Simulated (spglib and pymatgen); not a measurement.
BaY$_{2}$ZnO$_{5}$: a form to analyse

Space group Pnma (No. 62); a = 12.4635 Å, b = 5.7716 Å, c = 7.1714 Å, α = 90.00°, β = 90.00°, γ = 90.00°

| atom | site | symmetry | x | y | z |
|---|---|---|---|---|---|
| Ba | 4c | .m. | 0.1015 | 0.7500 | 0.0771 |
| Y | 4c | .m. | 0.0744 | 0.2500 | 0.3992 |
| Y | 4c | .m. | 0.2919 | 0.2500 | 0.1182 |
| Zn | 4c | .m. | 0.1497 | 0.2500 | 0.8084 |
| O | 4c | .m. | 0.1001 | 0.2500 | 0.0743 |
| O | 8d | 1 | 0.2248 | 0.5007 | 0.3574 |
| O | 8d | 1 | 0.0661 | 0.0021 | 0.6634 |

Q: Which lines does a powder of this crystal give with Cu Kα radiation (λ = 1.54184 Å)?

A: Simulated powder pattern, Cu Kα, λ = 1.54184 Å (kinematic, ideal powder, no thermal factors, no anomalous dispersion; the 30 strongest lines at most, above 1 %, up to 2θ = 90°):

| 2θ (°) | d (Å) | I/Imax (%) | hkl |
|---|---|---|---|
| 25.86 | 3.446 | 5.9 | (102) |
| 28.65 | 3.116 | 12 | (400) |
| 29.27 | 3.051 | 100 | (311) |
| 30.21 | 2.959 | 91 | (112) |
| 30.99 | 2.886 | 56 | (020) |
| 31.30 | 2.858 | 19 | (401) |
| 32.73 | 2.736 | 16 | (212) |
| 35.04 | 2.561 | 19 | (411) |
| 36.58 | 2.456 | 21 | (312) |
| 38.22 | 2.355 | 13 | (501) |
| 40.41 | 2.232 | 21 | (203) |
| 40.78 | 2.212 | 9.7 | (122) |
| 41.53 | 2.175 | 9.0 | (113) |
| 42.71 | 2.117 | 14 | (420) |
| 43.57 | 2.077 | 6.7 | (600) |
| 44.62 | 2.031 | 36 | (421) |
| 45.90 | 1.977 | 7.0 | (322) |
| 47.97 | 1.897 | 12 | (403) |
| 49.99 | 1.824 | 10.0 | (521) |
| 50.94 | 1.793 | 7.8 | (004) |
| 51.78 | 1.765 | 19 | (223) |
| 54.06 | 1.696 | 22 | (331)+(114) |
| 54.64 | 1.680 | 17 | (132) |
| 55.51 | 1.655 | 7.1 | (711) |
| 58.21 | 1.585 | 15 | (423) |
| 60.20 | 1.537 | 6.7 | (712) |
| 60.70 | 1.526 | 6.1 | (622) |
| 64.59 | 1.443 | 12 | (040) |
| 71.48 | 1.320 | 11 | (315) |
| 88.16 | 1.108 | 6.7 | (335) |

The structure is the DFT-relaxed one (GGA, GGA+U or r2SCAN) of Materials Project entry mp-6121. Analysis: spglib and pymatgen, 0.01 Å.
